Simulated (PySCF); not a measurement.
Gas-phase reaction: SnI2 + Br2 ⇌ SnBr2 + I2

Energies from PySCF, thermal terms from the rigid-rotor harmonic-oscillator model, ideal gas at 1 bar. † marks an energy on the PBE0/def2-TZVP geometry and frequencies; other levels use their own. All species are closed-shell singlets. B3LYP is the form with VWN-RPA correlation. I, Sn: scalar-relativistic def2 core potential, no spin-orbit coupling. Br: all electrons, no relativistic terms. The harmonic model lacks anharmonicity and excited electronic states, which grow with temperature; levels with a mode under 35 cm⁻¹ are left out. Soft modes under 120 cm⁻¹ make the harmonic entropy rough for SnI2, SnBr2.

```
level               ΔE electronic, kJ  ΔH°(298 K), kJ  ΔS°(298 K), J/K  ΔG°(800 K), kJ
------------------  -----------------  --------------  ---------------  --------------
B3LYP/def2-TZVP†                  -82             -82               -1             -81
M06-2X/def2-TZVP†                 -84             -84               -1             -83
PBE/def2-SVP                      -67             -67               -1             -67
PBE0/def2-QZVP†                   -80             -80               -1             -79
PBE0/def2-SVP†                    -71             -71               -1             -71
PBE0/def2-TZVP                    -79             -79               -1             -79
r2SCAN/def2-TZVP†                 -82             -83               -1             -82
ωB97M-V/def2-TZVP†                -85             -85               -1             -84
```
ΔH° is lowest at ωB97M-V/def2-TZVP† and highest at PBE/def2-SVP. No reference value is set beside these.
